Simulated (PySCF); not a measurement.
A run for PySCF: R-B3LYP/3-21G on C2H6GeO (SMILES C=[CH][GeH2][OH]), a point of a torsion scan.

```python
from pyscf import gto, scf, dft, mp
from pyscf.data.elements import chemcore

mol = gto.M(
    atom='''
    C     1.73235008   -0.38120257    0.00890860
    C     0.73574268    0.36437317   -0.43784545
    Ge   -1.03806324    0.47155662    0.38640265
    O    -1.71978804    2.05188097    0.10129672
    H     1.63250573   -0.97875551    0.90083099
    H     2.68989177   -0.42694305   -0.48856235
    H     0.87605917    0.94739480   -1.34166917
    H    -0.98635135    0.20682673    1.87532793
    H    -2.08221084   -0.38902257   -0.25681765
    H    -1.21103058    2.81143434    0.37641036
    ''',
    basis='3-21g',
    charge=0, spin=0, verbose=3, max_memory=1800)
mf = dft.RKS(mol, xc='b3lyp')
mf.conv_tol = 1e-8
mf.max_cycle = 100
mf.kernel()
if not mf.converged:
    mf = mf.newton().run(mf.mo_coeff, mf.mo_occ)
```

The log:

```
converged SCF energy = -2221.18346217268
```

Self-consistency was reached.

Cost: roughly 7 core-seconds.
